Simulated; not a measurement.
## Hyperfine shifts in Li4V3SiO10 from spin-polarised DFT

How far does V shift the 7Li, 29Si and 17O resonances of Li4V3SiO10 at 330 K?

Calculated with an electronic-structure code; DFT, PBEsol+U, plane-wave PAW, default files (PAW set soft_2), collinear spin, scalar-relativistic.

## Step 1: Starting point

The cell holds 18 atoms: 3 V, 1 Si, 10 O and 4 Li. Cell: a = 5.130 Å, b = 6.049 Å, c = 8.305 Å, α = 90.4°, β = 107.9°, γ = 90.1°.

The cell is a computed entry of the Materials Project; it need not be the form that is stable at ambient conditions. The atoms were relaxed beforehand at this level of theory at fixed cell, with all moments parallel.

## Step 2: The ferromagnetic state

With all V moments parallel, the spin density at each nucleus is that of the fully magnetised paramagnet. A Hubbard U holds the open shell closer to the ion than the plain functional does, which changes how much spin reaches the ligands.

input.yaml reads:

```yaml
crystal:
  lattice:
    - [5.130328, 0.0, 0.0]
    - [-0.012902, 6.049012, 0.0]
    - [-2.559259, -0.065487, 7.900624]
  atoms:
    - { symbol: V, position: [0.9225735672, 0.8304974386, 0.702416725], spin: 1.0 }
    - { symbol: V, position: [0.2090745591, 0.1598323488, 0.2853053916], spin: 1.0 }
    - { symbol: V, position: [0.434014714, 0.1604217632, 0.7212919004], spin: 1.0 }
    - { symbol: Si, position: [0.709978703, 0.8489754209, 0.2772057647] }
    - { symbol: O, position: [0.00643518, 0.8952078876, 0.2401997589] }
    - { symbol: O, position: [0.2919428029, 0.8905505361, 0.7547605483] }
    - { symbol: O, position: [0.7761649984, 0.7786149274, 0.4776319255] }
    - { symbol: O, position: [0.8895423288, 0.6521651246, 0.8537471491] }
    - { symbol: O, position: [0.5366740945, 0.6642302067, 0.1465203982] }
    - { symbol: O, position: [0.0329509536, 0.3411072998, 0.1353751735] }
    - { symbol: O, position: [0.3978708545, 0.3380609489, 0.8742778275] }
    - { symbol: O, position: [0.2726306123, 0.2316295285, 0.5016465984] }
    - { symbol: O, position: [0.543126007, 0.0895209662, 0.2508734996] }
    - { symbol: O, position: [0.794933758, 0.1023035096, 0.7510308083] }
    - { symbol: Li, position: [0.5213434248, 0.6617784079, 0.9020289487] }
    - { symbol: Li, position: [0.1372262679, 0.6630521681, 0.113319378] }
    - { symbol: Li, position: [0.6287807691, 0.3533108664, 0.1222508639] }
    - { symbol: Li, position: [0.018736405, 0.3387416509, 0.8901183405] }
magnetization:
  spin_polarized: true
kpoints:
  mp_grid: { grid: [5, 4, 3] }
scf:
  lower_state_search: "off"
  occupations: { method: fermi_dirac, width: 0.02 }
hamiltonian:
  xc: pbesol
  hubbard: [{ species: V, l: d, u_eff: 3.25 }]
output:
  efg:
    contact_densities: true
    quadrupole_moments_barn: { V: -0.052, O: -0.02558, Li: -0.0401 }
  forces: false
  write_density: true
  write_potential: true
  elf: true
  volumetric_format: npy
```

Started as:

```sh
$ dft run input.yaml --threads 4 --pin off --max-ram 16384MiB --backend cpu --events-out ev --progress --plain --runs-dir out
```

Numbers of over 12 decimals in the logs are rounded to 6 here.

The log of the run:

```text
[a pick of lines, long numbers rounded; other set-up, energy and force rows are left out]
Functional definition: PBEsol
Crystal: 18 atoms, lattice volume = 245.183 Å³
Basis set: ecut = 420 eV, 4795 PW (Γ)
Symmetry: 1 space group operations
Magnetic group: BNS 1.1 (UNI 1), of the structure as read, at distance tolerance 6.3e-5 Å
k-points: 31 of 60 (time reversal used)
Functional: x = pbesol(κ = 0.804, μ = 0.123457), c = pbesol(β = 0.046)
SCF iter   1: F=—  HF=-15711.136472 eV  |F-HF|=—  |Δ(HF+E_count)|=         —  Δρ=6.72e-2 (↑6.72e-2 ↓4.19e-2)  dr2=4.60e1  dr2_m=1.04e0  M=3.000 μB ∫|m|=4.392 μB  β_m=0.30  ethr=3.10e-3  ⟨swp⟩=6.0  Hψ=17478  notcnv=0  defer=275
preconditioner: auto → Resta (q_TF=auto, 2.405 Å⁻¹)  ε∞=5.1  [insulator: Δε(μ)=0.286 eV  Ē_g=10.630 eV  σ=0.020 eV  W_gap=1.00  n_scr=50 (ndim 8)  ℏωp=21.6 eV  f_vac=0.067  D(μ)=0.02/eV (n_scr^D=0)  ε∞_Penn≈5.1]
SCF iter   2: F=—  HF=-15707.324288 eV  |F-HF|=—  |Δ(HF+E_count)|=    3.81e0  Δρ=6.02e-2 (↑6.02e-2 ↓2.81e-2)  dr2=2.28e1  dr2_m=1.36e0  M=3.000 μB ∫|m|=3.905 μB  β_m=0.30  ethr=3.10e-3  ⟨swp⟩=3.0  Hψ=9908  notcnv=0  defer=705
preconditioner: auto → Kerker (q_TF=auto, 2.405 Å⁻¹)  [metal: Δε(μ)=0.007 eV  Ē_g=11.484 eV  σ=0.020 eV  W_gap=0.09  n_scr=50 (ndim 8)  ℏωp=21.6 eV  f_vac=0.070  D(μ)=8.35/eV (n_scr^D=60)]
SCF iter   3: F=—  HF=-15706.342511 eV  |F-HF|=—  |Δ(HF+E_count)|=   9.82e-1  Δρ=3.72e-2 (↑3.72e-2 ↓1.85e-2)  dr2=1.02e1  dr2_m=6.25e-1  M=3.000 μB ∫|m|=4.055 μB  β_m=0.30  ethr=3.10e-3  ⟨swp⟩=2.5  Hψ=9130  notcnv=0  defer=694
SCF iter   4: F=—  HF=-15705.678087 eV  |F-HF|=—  |Δ(HF+E_count)|=   6.64e-1  Δρ=1.80e-2 (↑1.80e-2 ↓1.18e-2)  dr2=2.47e0  dr2_m=1.47e-1  M=3.000 μB ∫|m|=4.087 μB  β_m=1.00  ethr=3.10e-3  ⟨swp⟩=3.0  Hψ=11044  notcnv=0  defer=706
SCF iter   5: F=—  HF=-15705.543421 eV  |F-HF|=—  |Δ(HF+E_count)|=   1.35e-1  Δρ=1.09e-2 (↑1.09e-2 ↓7.43e-3)  dr2=9.11e-1  dr2_m=2.53e-2  M=3.000 μB ∫|m|=4.142 μB  β_m=0.30  ethr=2.15e-3  ⟨swp⟩=3.1  Hψ=7149  notcnv=0  defer=685
SCF iter   6: F=—  HF=-15705.679347 eV  |F-HF|=—  |Δ(HF+E_count)|=   1.36e-1  Δρ=7.26e-3 (↑7.26e-3 ↓4.07e-3)  dr2=5.07e-1  dr2_m=2.18e-2  M=3.000 μB ∫|m|=4.074 μB  β_m=0.30  ethr=7.92e-4  ⟨swp⟩=2.1  Hψ=5673  notcnv=0  defer=694
SCF iter   7: F=—  HF=-15705.791114 eV  |F-HF|=—  |Δ(HF+E_count)|=   1.12e-1  Δρ=4.23e-3 (↑4.23e-3 ↓4.14e-3)  dr2=2.31e-1  dr2_m=1.53e-2  M=3.000 μB ∫|m|=4.042 μB  β_m=0.30  ethr=4.41e-4  ⟨swp⟩=3.3  Hψ=7474  notcnv=0  defer=694
SCF iter   8: F=—  HF=-15705.893047 eV  |F-HF|=—  |Δ(HF+E_count)|=   1.02e-1  Δρ=3.88e-3 (↑3.88e-3 ↓3.11e-3)  dr2=1.80e-1  dr2_m=1.34e-2  M=3.000 μB ∫|m|=3.994 μB  β_m=0.60  ethr=2.01e-4  ⟨swp⟩=2.2  Hψ=4965  notcnv=0  defer=694
SCF iter   9: F=—  HF=-15706.072665 eV  |F-HF|=—  |Δ(HF+E_count)|=   1.80e-1  Δρ=2.89e-3 (↑2.89e-3 ↓1.86e-3)  dr2=1.10e-1  dr2_m=3.54e-3  M=3.000 μB ∫|m|=3.796 μB  β_m=0.64  ethr=1.56e-4  ⟨swp⟩=3.6  Hψ=8610  notcnv=0  defer=694
SCF iter  10: F=—  HF=-15706.077957 eV  |F-HF|=—  |Δ(HF+E_count)|=   5.29e-3  Δρ=1.63e-3 (↑1.63e-3 ↓1.38e-3)  dr2=5.14e-2  dr2_m=1.77e-3  M=3.000 μB ∫|m|=3.731 μB  β_m=0.81  ethr=9.53e-5  ⟨swp⟩=2.7  Hψ=6377  notcnv=0  defer=688
[...]
SCF iter  19: F=—  HF=-15706.094566 eV  |F-HF|=—  |Δ(HF+E_count)|=   1.26e-5  Δρ=5.18e-5 (↑5.18e-5 ↓2.78e-5)  dr2=1.92e-5  dr2_m=1.43e-6  M=3.000 μB ∫|m|=3.680 μB  β_m=0.92  ethr=1.21e-7  ⟨swp⟩=2.0  Hψ=6865  notcnv=0  defer=697
SCF iter  20: F=—  HF=-15706.094534 eV  |F-HF|=—  |Δ(HF+E_count)|=   3.22e-5  Δρ=4.89e-5 (↑4.89e-5 ↓3.43e-5)  dr2=1.98e-5  dr2_m=5.65e-7  M=3.000 μB ∫|m|=3.679 μB  β_m=0.89  ethr=1.67e-8  ⟨swp⟩=2.0  Hψ=7826  notcnv=0  defer=697
SCF iter  21: F=—  HF=-15706.094539 eV  |F-HF|=—  |Δ(HF+E_count)|=   4.70e-6  Δρ=3.53e-5 (↑3.53e-5 ↓2.78e-5)  dr2=1.21e-5  dr2_m=3.29e-7  M=3.000 μB ∫|m|=3.678 μB  β_m=0.86  ethr=1.67e-8  ⟨swp⟩=2.0  Hψ=7383  notcnv=0  defer=697
SCF iter  22: F=—  HF=-15706.094540 eV  |F-HF|=—  |Δ(HF+E_count)|=   1.90e-6  Δρ=2.89e-5 (↑2.89e-5 ↓2.10e-5)  dr2=6.71e-6  dr2_m=1.82e-7  M=3.000 μB ∫|m|=3.678 μB  β_m=0.77  ethr=1.06e-8  ⟨swp⟩=2.0  Hψ=6937  notcnv=0  defer=697
SCF iter  23: F=—  HF=-15706.094542 eV  |F-HF|=—  |Δ(HF+E_count)|=   1.21e-6  Δρ=1.88e-5 (↑1.88e-5 ↓6.50e-6)  dr2=1.71e-6  dr2_m=1.29e-7  M=3.000 μB ∫|m|=3.678 μB  β_m=0.81  ethr=5.83e-9  ⟨swp⟩=2.0  Hψ=7295  notcnv=0  defer=697
SCF iter  24: F=—  HF=-15706.094542 eV  |F-HF|=—  |Δ(HF+E_count)|=   4.53e-7  Δρ=1.53e-5 (↑1.05e-5 ↓1.53e-5)  dr2=1.56e-6  dr2_m=4.75e-8  M=3.000 μB ∫|m|=3.678 μB  β_m=0.68  ethr=1.49e-9  ⟨swp⟩=2.0  Hψ=7295  notcnv=0  defer=697
SCF iter  25: F=—  HF=-15706.094542 eV  |F-HF|=—  |Δ(HF+E_count)|=   4.93e-8  Δρ=4.47e-6 (↑4.47e-6 ↓4.00e-6)  dr2=1.11e-7  dr2_m=2.17e-8  M=3.000 μB ∫|m|=3.678 μB  β_m=0.82  ethr=1.36e-9  ⟨swp⟩=2.0  Hψ=6407  notcnv=0  defer=699
iter 26 met the thresholds in force, and the SCF goes on: an eigenvalue changes by 0.66 meV, over its tolerance of 0.50 meV (output.eigenvalues, Limitations)
SCF iter  26: F=-15706.094542 eV  HF=-15706.094542 eV  |F-HF|=4.34e-8  |Δ(HF+E_count)|=   7.83e-8  Δρ=3.28e-6 (↑3.28e-6 ↓2.41e-6)  dr2=8.84e-8  dr2_m=3.07e-9  M=3.000 μB ∫|m|=3.679 μB  β_m=0.84  ethr=8.70e-11  ⟨swp⟩=11.3  Hψ=17880  notcnv=0
[...]
Free energy (F): -15706.094542 eV
Fermi energy:    4.624268 eV
--- PAW observables at the nuclei: V_zz in 10²¹ V/m², potentials from the cell's mean, atoms counted from 1 ---
  atom   1  V  V_zz =    -4.227155   η = 0.6973   by run symmetry: allowed   C_q = +5.3150 MHz
            electrostatic potential = -2683.700015 V   contact ρ = 65848.496099 e/Å³   contact ρ_s (e/Å³): all electrons -0.584858, valence +1.260132
  atom   2  V  V_zz =    +4.763732   η = 0.9381   by run symmetry: allowed   C_q = -5.9897 MHz
            electrostatic potential = -2683.598597 V   contact ρ = 65848.264944 e/Å³   contact ρ_s (e/Å³): all electrons -0.961683, valence +0.853028
  atom   3  V  V_zz =    +5.748739   η = 0.4504   by run symmetry: allowed   C_q = -7.2282 MHz
            electrostatic potential = -2683.817527 V   contact ρ = 65848.944741 e/Å³   contact ρ_s (e/Å³): all electrons -0.594811, valence +1.245217
  atom   4  Si V_zz =    -2.686468   η = 0.1409   by run symmetry: allowed
            electrostatic potential = -1354.673094 V   contact ρ = 12753.670694 e/Å³   contact ρ_s (e/Å³): all electrons +0.343727, valence +0.344087
  atom   5  O  V_zz =    +5.685108   η = 0.4258   by run symmetry: allowed   C_q = -3.5164 MHz
            electrostatic potential = -617.986853 V   contact ρ = 2142.056230 e/Å³   contact ρ_s (e/Å³): all electrons -0.067737, valence -0.062094
  atom   6  O  V_zz =    +3.658597   η = 0.1447   by run symmetry: allowed   C_q = -2.2629 MHz
            electrostatic potential = -618.080169 V   contact ρ = 2143.614727 e/Å³   contact ρ_s (e/Å³): all electrons -0.062223, valence -0.110458
  atom   7  O  V_zz =    +6.255294   η = 0.2998   by run symmetry: allowed   C_q = -3.8690 MHz
            electrostatic potential = -618.122404 V   contact ρ = 2142.218247 e/Å³   contact ρ_s (e/Å³): all electrons -0.048817, valence -0.082933
  atom   8  O  V_zz =    -1.542051   η = 0.1041   by run symmetry: allowed   C_q = +0.9538 MHz
            electrostatic potential = -618.380831 V   contact ρ = 2144.349045 e/Å³   contact ρ_s (e/Å³): all electrons -0.074965, valence -0.162548
  atom   9  O  V_zz =    +4.699246   η = 0.1624   by run symmetry: allowed   C_q = -2.9066 MHz
            electrostatic potential = -618.916362 V   contact ρ = 2141.769500 e/Å³   contact ρ_s (e/Å³): all electrons -0.002778, valence -0.008069
  atom  10  O  V_zz =    -1.994930   η = 0.1481   by run symmetry: allowed   C_q = +1.2339 MHz
            electrostatic potential = -618.277497 V   contact ρ = 2144.342159 e/Å³   contact ρ_s (e/Å³): all electrons -0.066482, valence -0.144712
  atom  11  O  V_zz =    -1.431231   η = 0.3433   by run symmetry: allowed   C_q = +0.8852 MHz
            electrostatic potential = -618.420253 V   contact ρ = 2144.193211 e/Å³   contact ρ_s (e/Å³): all electrons -0.073376, valence -0.150269
  atom  12  O  V_zz =    +3.063664   η = 0.9656   by run symmetry: allowed   C_q = -1.8949 MHz
            electrostatic potential = -618.002772 V   contact ρ = 2144.193357 e/Å³   contact ρ_s (e/Å³): all electrons -0.056730, valence -0.146395
  atom  13  O  V_zz =    +5.589524   η = 0.5863   by run symmetry: allowed   C_q = -3.4572 MHz
            electrostatic potential = -617.930834 V   contact ρ = 2142.102537 e/Å³   contact ρ_s (e/Å³): all electrons +0.031011, valence +0.029640
  atom  14  O  V_zz =    +3.381449   η = 0.0463   by run symmetry: allowed   C_q = -2.0915 MHz
            electrostatic potential = -618.021856 V   contact ρ = 2143.612721 e/Å³   contact ρ_s (e/Å³): all electrons -0.059557, valence -0.109226
  atom  15  Li V_zz =    +0.099002   η = 0.8014   by run symmetry: allowed   C_q = -0.0960 MHz
            electrostatic potential = -166.573438 V   contact ρ = 92.984493 e/Å³   contact ρ_s (e/Å³): all electrons +0.001085, valence +0.001110
  atom  16  Li V_zz =    -0.112012   η = 0.9682   by run symmetry: allowed   C_q = +0.1086 MHz
            electrostatic potential = -166.507395 V   contact ρ = 92.975533 e/Å³   contact ρ_s (e/Å³): all electrons +0.005377, valence +0.005348
  atom  17  Li V_zz =    -0.116805   η = 0.4713   by run symmetry: allowed   C_q = +0.1133 MHz
            electrostatic potential = -166.529422 V   contact ρ = 92.982561 e/Å³   contact ρ_s (e/Å³): all electrons +0.002287, valence +0.002281
  atom  18  Li V_zz =    +0.055151   η = 0.7268   by run symmetry: allowed   C_q = -0.0535 MHz
            electrostatic potential = -166.622775 V   contact ρ = 93.016293 e/Å³   contact ρ_s (e/Å³): all electrons +0.006994, valence +0.007015
--- Band table (eV; the first three rows and the last of 62) ---
  k-point 0 ↑: bands = ["-61.3998", "-61.2936", "-61.2083", "-39.4563", "-39.4426", "-39.3956", "-39.3841", "-35.6234", "-35.5041", "-35.4311", "-35.3435", "-35.2517", "-35.2285", "-35.1444", "-35.1171", "-35.0566", "-15.4683", "-14.2565", "-14.2419", "-14.0087", "-13.6988", "-13.6188", "-13.5217", "-13.3334", "-13.1732", "-13.1151", "-3.5847", "-2.0768", "-1.9478", "-1.4126", "-1.3366", "-1.2507", "-0.9459", "-0.898 [...]
  k-point 1 ↑: bands = ["-61.3998", "-61.2936", "-61.2083", "-39.4563", "-39.4426", "-39.3956", "-39.3841", "-35.6234", "-35.5041", "-35.4311", "-35.3435", "-35.2517", "-35.2285", "-35.1444", "-35.1171", "-35.0566", "-15.4660", "-14.2615", "-14.2457", "-14.0041", "-13.7050", "-13.6160", "-13.5201", "-13.3366", "-13.1574", "-13.1237", "-3.5786", "-2.0856", "-1.9345", "-1.4251", "-1.3417", "-1.2743", "-0.9766", "-0.784 [...]
  k-point 2 ↑: bands = ["-61.3998", "-61.2936", "-61.2083", "-39.4563", "-39.4426", "-39.3956", "-39.3840", "-35.6234", "-35.5041", "-35.4311", "-35.3435", "-35.2517", "-35.2285", "-35.1444", "-35.1171", "-35.0566", "-15.4650", "-14.2591", "-14.2407", "-14.0065", "-13.7099", "-13.6134", "-13.5233", "-13.3248", "-13.2011", "-13.0947", "-3.5690", "-2.0797", "-1.9245", "-1.4150", "-1.3447", "-1.2457", "-0.9625", "-0.922 [...]
  k-point 30 ↓: bands = ["-60.3676", "-60.2366", "-60.1547", "-39.4531", "-39.4427", "-39.3948", "-39.3817", "-35.1231", "-34.9798", "-34.8966", "-34.1544", "-34.0439", "-33.9258", "-33.8854", "-33.7365", "-33.7213", "-15.3564", "-14.3865", "-14.2098", "-13.9068", "-13.7006", "-13.6230", "-13.5890", "-13.3778", "-13.2142", "-13.1799", "-3.5540", "-1.9027", "-1.6584", "-1.0721", "-1.0448", "-0.8049", "-0.7731", "-0.64 [...]
Occupation matrices written to <dir>
[key lines of the parts left out:]
SCF converged after 27 iterations
Magnetization: 3.0000 μB (59.0000 up, 56.0000 down)
```

Run time: 49 s. Hardware: 4 threads of AMD EPYC 9R14 (Zen 4), shared host; peak memory 1.5 GiB; 3.2 min of CPU time.

The cell holds 3.00 μB on 3 V, so S = 0.50. The contact field is B = (2μ₀/3) μB ρ_s, 7.769 T for 1 e/Å³, and A_iso = γB/(2πS) sums over all ions. The valence part leaves out the polarisation of the shells that the files keep in the core (H has none; for Li and Na most or all inner electrons count as valence):

```tsv
site	atom	atoms in cell	links to V	field (T)	valence part (T)	A_iso (MHz)
Li(1)	15	1	4 V through links of 112 to 116° (2) and 122 to 125° (2)	0.00843	0.00862	0.279
Li(2)	16	1	3 V through links of 117 to 124° (2) and 126° (1)	0.0418	0.0416	1.38
Li(3)	17	1	3 V through links of 105 to 111° (2) and 128° (1)	0.0178	0.0177	0.588
Li(4)	18	1	5 V through links of 109 to 113° (2) and 126 to 128° (3)	0.0543	0.0545	1.80
Si	4	1	3 V through links of 126 to 129° (2) and 152° (1)	2.67	2.67	-45.2
O(1)	5	1	bonded to 1 V at 1.88 Å	-0.526	-0.482	6.08
O(2)	6	1	bonded to 2 V at 1.84 Å	-0.483	-0.858	5.58
O(3)	7	1	bonded to 1 V at 1.81 Å	-0.379	-0.644	4.38
O(4)	8	1	bonded to 1 V at 1.71 Å	-0.582	-1.26	6.73
O(5)	9	1	no V within 3.2 Å	-0.0216	-0.0627	0.249
O(6)	10	1	bonded to 1 V at 1.70 Å	-0.517	-1.12	5.97
O(7)	11	1	bonded to 1 V at 1.71 Å	-0.570	-1.17	6.58
O(8)	12	1	bonded to 2 V at 1.77 to 1.81 Å	-0.441	-1.14	5.09
O(9)	13	1	bonded to 1 V at 1.87 Å	0.241	0.230	-2.78
O(10)	14	1	bonded to 2 V at 1.83 to 1.86 Å	-0.463	-0.849	5.34
```

Spin density in the ac plane at fractional y = 0.338, with atoms of O and Li within 0.2 Å of it.

Values in e/Å³, 22 rows by 14 columns, each cell a mean:
```
 0.001  0.000  0.000 -0.001 -0.003 -0.006 -0.003  0.001  0.000  0.000  0.000  0.000  0.000  0.000
 0.001  0.000  0.000 -0.002 -0.013 -0.035 -0.015 -0.005 -0.002  0.000  0.000  0.000  0.000  0.000
 0.000  0.000  0.000 -0.002 -0.018 -0.058 -0.059 -0.015 -0.001  0.001  0.001  0.000  0.000  0.000
 0.001  0.001  0.001 -0.001 -0.013 -0.049 -0.041 -0.003  0.006  0.005  0.002  0.001  0.001  0.001
 0.001  0.001  0.001 -0.001 -0.005 -0.006  0.001  0.009  0.013  0.008  0.002  0.000  0.001  0.001
 0.001  0.001  0.001  0.003  0.016  0.037  0.025  0.010  0.012  0.006  0.001  0.000  0.001  0.001
 0.000  0.000  0.001  0.009  0.036  0.065  0.037  0.009  0.006  0.003  0.000  0.000  0.000  0.001
 0.000  0.000  0.002  0.009  0.027  0.039  0.020  0.005  0.003  0.001  0.000  0.000  0.000  0.000
 0.000  0.000  0.000  0.002  0.004  0.006  0.003  0.002  0.001  0.000  0.000  0.000  0.000  0.000
 0.000  0.000 -0.001 -0.003 -0.004 -0.003 -0.001  0.000  0.000  0.000  0.000  0.000  0.000  0.000
 0.000  0.000  0.000  0.003  0.005  0.001  0.000  0.000  0.000  0.000  0.000  0.000  0.000  0.000
 0.000 -0.001 -0.001  0.000  0.001  0.001  0.001  0.001  0.000  0.000  0.000  0.000  0.000  0.000
 0.000  0.000  0.000  0.000  0.000  0.001  0.001  0.001  0.000  0.000  0.000  0.000  0.000  0.000
 0.001  0.006  0.019  0.024  0.011  0.003  0.002  0.001  0.000  0.000  0.000  0.000  0.000  0.000
 0.004  0.021  0.056  0.049  0.013  0.005  0.004  0.001  0.000  0.000  0.000  0.000  0.000  0.001
 0.004  0.026  0.052  0.029  0.008  0.009  0.005  0.001  0.000  0.000  0.000  0.000  0.001  0.001
-0.003  0.002  0.011  0.008  0.011  0.009  0.003  0.000  0.000  0.000  0.000  0.001  0.001  0.000
-0.024 -0.040 -0.013  0.004  0.008  0.005  0.001  0.000  0.000  0.000  0.000  0.000  0.000 -0.004
-0.059 -0.070 -0.021 -0.001  0.002  0.001  0.000  0.000  0.000  0.000  0.000 -0.001 -0.004 -0.025
-0.032 -0.020 -0.007 -0.001  0.000  0.000  0.000  0.000  0.000  0.000  0.000 -0.002 -0.009 -0.038
-0.002  0.000 -0.001  0.000  0.000  0.000  0.000  0.000  0.000  0.000  0.000 -0.002 -0.006 -0.009
 0.001  0.001  0.000  0.000 -0.001 -0.001 -0.001  0.001  0.001  0.000  0.000 -0.001 -0.001  0.000
```
Columns run along a (5.1 Å), rows up along c (8.3 Å). Atoms in or near the plane, at fractional coordinates: O at (0.03, 0.14), O at (0.40, 0.87), Li at (0.63, 0.12), Li at (0.02, 0.89).

(Continued in part 2 of 2.)

[Logs are printed without paths, hosts, clocks, repeated set-up lines and the standing remarks that a program may print on its own settings, such as how far it seeks lower states.]

[Hosts, paths, dates, database ids (printed as entryN), source tags and the programs' standing remarks are cut or masked in the printed files.]
